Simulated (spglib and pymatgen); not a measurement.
# Cs2CuF6: one structure

Space group Fm-3m (No. 225); a = 8.8399 Å, b = 8.8399 Å, c = 8.8399 Å, α = 90.00°, β = 90.00°, γ = 90.00°

| atom | site | symmetry | x | y | z |
|---|---|---|---|---|---|
| Cs | 8c | -43m | 0.2500 | 0.2500 | 0.2500 |
| Cu | 4a | m-3m | 0.0000 | 0.0000 | 0.0000 |
| F | 24e | 4m.m | 0.0000 | 0.0000 | 0.2072 |

Q: Compute the powder pattern for Cu Kα radiation (λ = 1.54184 Å).

A: Simulated powder pattern, Cu Kα, λ = 1.54184 Å (kinematic, ideal powder, no thermal factors, no anomalous dispersion; the 30 strongest lines at most, above 1 %, up to 2θ = 90°):

```json
[
 {"2θ (°)": "17.38", "d (Å)": "5.104", "I/Imax (%)": "27", "hkl": "(111)"},
 {"2θ (°)": "20.09", "d (Å)": "4.420", "I/Imax (%)": "27", "hkl": "(200)"},
 {"2θ (°)": "28.56", "d (Å)": "3.125", "I/Imax (%)": "100", "hkl": "(220)"},
 {"2θ (°)": "33.63", "d (Å)": "2.665", "I/Imax (%)": "5.5", "hkl": "(311)"},
 {"2θ (°)": "35.17", "d (Å)": "2.552", "I/Imax (%)": "36", "hkl": "(222)"},
 {"2θ (°)": "40.83", "d (Å)": "2.210", "I/Imax (%)": "38", "hkl": "(400)"},
 {"2θ (°)": "45.91", "d (Å)": "1.977", "I/Imax (%)": "17", "hkl": "(420)"},
 {"2θ (°)": "50.58", "d (Å)": "1.804", "I/Imax (%)": "36", "hkl": "(422)"},
 {"2θ (°)": "53.89", "d (Å)": "1.701", "I/Imax (%)": "5.4", "hkl": "(511)+(333)"},
 {"2θ (°)": "59.12", "d (Å)": "1.563", "I/Imax (%)": "21", "hkl": "(440)"},
 {"2θ (°)": "62.12", "d (Å)": "1.494", "I/Imax (%)": "3.4", "hkl": "(531)"},
 {"2θ (°)": "63.10", "d (Å)": "1.473", "I/Imax (%)": "9.1", "hkl": "(442)+(600)"},
 {"2θ (°)": "66.95", "d (Å)": "1.398", "I/Imax (%)": "21", "hkl": "(620)"},
 {"2θ (°)": "70.69", "d (Å)": "1.333", "I/Imax (%)": "9.8", "hkl": "(622)"},
 {"2θ (°)": "74.34", "d (Å)": "1.276", "I/Imax (%)": "6.4", "hkl": "(444)"},
 {"2θ (°)": "77.04", "d (Å)": "1.238", "I/Imax (%)": "2.5", "hkl": "(551)+(711)"},
 {"2θ (°)": "77.93", "d (Å)": "1.226", "I/Imax (%)": "2.9", "hkl": "(640)"},
 {"2θ (°)": "81.48", "d (Å)": "1.181", "I/Imax (%)": "22", "hkl": "(642)"},
 {"2θ (°)": "84.11", "d (Å)": "1.151", "I/Imax (%)": "1.1", "hkl": "(553)+(731)"},
 {"2θ (°)": "88.48", "d (Å)": "1.105", "I/Imax (%)": "3.1", "hkl": "(800)"}
]
```

The structure is the DFT-relaxed one (GGA, GGA+U or r2SCAN) of Materials Project entry mp-28692. Worked out with spglib and pymatgen to 0.01 Å.
